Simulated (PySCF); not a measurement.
Gas-phase reaction: Sb + 3 CH3 → Sb(CH3)3

Method: PySCF energies plus ideal-gas RRHO corrections (1 bar). † marks an energy on the PBE0/def2-TZVP geometry and frequencies. CCSD(T) freezes the core. Open shells (unrestricted): Sb (multiplicity 4), CH3 (multiplicity 2); the rest are closed-shell singlets. B3LYP is the form with VWN-RPA correlation. Sb: scalar-relativistic def2 core potential, no spin-orbit coupling. CCSD(T) isn't extrapolated to the basis-set limit.

| level | ΔH°(298 K), kJ |
|---|---|
| B3LYP/def2-TZVP† | -630 |
| CCSD(T)/def2-SVP† | ? |
| M06-2X/def2-TZVP† | -623 |
| PBE/def2-TZVP† | ? |
| PBE0/def2-SVP† | ? |
| LDA/def2-TZVP† | -879 |
| ωB97X-V/def2-TZVP† | -714 |

Some entries are withheld; supply them.


- CCSD(T)/def2-SVP†, ΔH°(298 K), kJ: -579
- PBE/def2-TZVP†, ΔH°(298 K), kJ: -688
- PBE0/def2-SVP†, ΔH°(298 K), kJ: -653
